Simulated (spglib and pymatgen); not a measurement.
```cif
data_Mo16Si12V4
_chemical_formula_sum 'V4 Si12 Mo16'
_space_group_name_H-M_alt 'I4/mcm'
_space_group_IT_number 140
_space_group_name_Hall '-I 4 2c'
_cell_length_a 9.61072
_cell_length_b 9.61072
_cell_length_c 4.81827
_cell_angle_alpha 90.000
_cell_angle_beta 90.000
_cell_angle_gamma 90.000
loop_
_atom_site_label
_atom_site_type_symbol
_atom_site_symmetry_multiplicity
_atom_site_Wyckoff_symbol
_atom_site_fract_x
_atom_site_fract_y
_atom_site_fract_z
_atom_site_occupancy
V1 V 4 b 0.00000 0.50000 0.25000 1
Si1 Si 4 a 0.00000 0.00000 0.25000 1
Si2 Si 8 h 0.33730 0.16270 0.00000 1
Mo1 Mo 16 k 0.07830 0.22584 0.00000 1
```

Do the factor-group analysis of the Γ-point phonons.

Point group 4/mmm, 16 atoms in the primitive cell, 48 modes. Γ = 3A1g + 4A2g + 3B1g + 4B2g + 5Eg + A1u + 4A2u + 2B1u + B2u + 8Eu. Acoustic: A2u + Eu. IR active: 3A2u + 7Eu. Raman active: 3A1g + 3B1g + 4B2g + 5Eg. Silent: 4A2g + A1u + 2B1u + B2u. (Labels as in phonopy's character tables, standard setting.)

Coordinates from mp-1207805 of the Materials Project (computed, not measured). (spglib and pymatgen; tolerance 0.01 Å.)
